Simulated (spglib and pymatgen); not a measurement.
```cif
data_Mo6Sn2
_chemical_formula_sum 'Sn2 Mo6'
_space_group_name_H-M_alt 'Pm-3n'
_space_group_IT_number 223
_space_group_name_Hall '-P 4n 2 3'
_cell_length_a 5.09989
_cell_length_b 5.09989
_cell_length_c 5.09989
_cell_angle_alpha 90.000
_cell_angle_beta 90.000
_cell_angle_gamma 90.000
loop_
_atom_site_label
_atom_site_type_symbol
_atom_site_symmetry_multiplicity
_atom_site_Wyckoff_symbol
_atom_site_fract_x
_atom_site_fract_y
_atom_site_fract_z
_atom_site_occupancy
Sn1 Sn 2 a 0.00000 0.00000 0.00000 1
Mo1 Mo 6 c 0.00000 0.50000 0.25000 1
```

Q: Describe the stacking of atomic layers parallel to (110) and the surface mesh of an ideal cut.

A: Surface mesh 5.100 Å × 7.212 Å, angle 90.0°, area 36.78 Å². The stacking repeats (up to a lateral shift) every 3.606 Å. Layers (atoms within 0.1 Å grouped), per mesh:

| layer | height (Å) | atoms | gap to next (Å) |
|---|---|---|---|
| 1 | 0.00 | Mo2 | 0.90 |
| 2 | 0.90 | Sn2 | 0.90 |
| 3 | 1.80 | Mo2 | 0.90 |
| 4 | 2.70 | Mo2 | 0.90 |

Coordinates from mp-30788 of the Materials Project (computed, not measured). By spglib and pymatgen, symprec 0.01 Å.
